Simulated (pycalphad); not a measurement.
An equivalent pycalphad script:

```python
from pycalphad import Database, equilibrium, calculate, variables as v
import numpy as np
db = Database('COST507.tdb')
comps = ['MG', 'CU', 'ZN', 'VA']
phases = ['BCC_B2', 'CUMG2', 'CUZN_GAMMA', 'FCC_A1', 'HCP_A3', 'HCP_ZN', 'LAVES_C14', 'LAVES_C15', 'LAVES_C36', 'LIQUID', 'MG2ZN11', 'MG2ZN3', 'MG7ZN3', 'MGZN', 'MGZN2']
eq = equilibrium(db, comps, phases, {v.X('CU'): 0.0022, v.X('ZN'): 0.145, v.T: np.arange(1050, 349, -25), v.P: 101325, v.N: 1}, output=['HM', 'SM'])
```

CALPHAD calculation (pycalphad, COST 507 light-alloy database (1999)), 1 atm. These are 1990s assessments: newer ones move some temperatures and phases. Phase fractions are per mole of atoms.

Results at three of the temperatures:

```
T = 925.00 K, P = 101325 Pa, N = 1 mol of atoms
G = -47923 J/mol, H = 23351 J/mol, S = 77.05 J/(mol K)  (SER reference)
chemical potentials (J/mol): Mg -42920, Cu -109075, Zn -76416
phase             fraction      x(Mg)      x(Cu)      x(Zn)
LIQUID              1.0000     0.8528     0.0022     0.1450
```

```
T = 500.00 K, P = 101325 Pa, N = 1 mol of atoms
G = -20941 J/mol, H = 2695 J/mol, S = 47.27 J/(mol K)  (SER reference)
chemical potentials (J/mol): Mg -17849, Cu -77923, Zn -38258
phase             fraction      x(Mg)      x(Cu)      x(Zn)
HCP_A3              0.7372     0.9857   3.58e-09     0.0143
MGZN                0.2628     0.4800     0.0084     0.5116
```

```
T = 450.00 K, P = 101325 Pa, N = 1 mol of atoms
G = -18650 J/mol, H = 1293 J/mol, S = 44.32 J/(mol K)  (SER reference)
chemical potentials (J/mol): Mg -15589, Cu -74118, Zn -35810
phase             fraction      x(Mg)      x(Cu)      x(Zn)
HCP_A3              0.7303     0.9905   5.62e-10     0.0095
MGZN                0.2697     0.4800     0.0082     0.5118
```

Changes of the phase set, refined by bisection:

| T (K) | phases above | phases below |
|---|---|---|
| 792.3 | liquid | hcp + liquid |
| 638.5 | hcp + liquid | hcp + liquid + MGZN |
| 616.5 | hcp + liquid + MGZN | hcp + MGZN |

Database names, with the compositions (at.%) that they take in these runs: MGZN: Zn 49-51 Mg 48 Cu 1-3. HCP_A3 is hcp.
